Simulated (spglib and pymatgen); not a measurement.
Space group Fm-3m (No. 225); a = 9.5573 Å, b = 9.5573 Å, c = 9.5573 Å, α = 90.00°, β = 90.00°, γ = 90.00°

| atom | site | symmetry | x | y | z |
|---|---|---|---|---|---|
| Cs | 4b | m-3m | 0.5000 | 0.5000 | 0.5000 |
| Rb | 8c | -43m | 0.2500 | 0.2500 | 0.2500 |
| Rh | 4a | m-3m | 0.0000 | 0.0000 | 0.0000 |
| F | 24e | 4m.m | 0.0000 | 0.0000 | 0.2109 |

Question: How many optical modes are there at Γ, of which symmetry, and which show in IR and Raman spectra?

Answer: Point group m-3m, 10 atoms in the primitive cell, 30 modes. Γ = A1g + Eg + T1g + 2T2g + 5T1u + T2u. Acoustic: T1u. IR active: 4T1u. Raman active: A1g + Eg + 2T2g. Silent: T1g + T2u. (Labels as in phonopy's character tables, standard setting.)

Structure: Materials Project mp-1111393, relaxed with DFT. (spglib and pymatgen; tolerance 0.01 Å.)
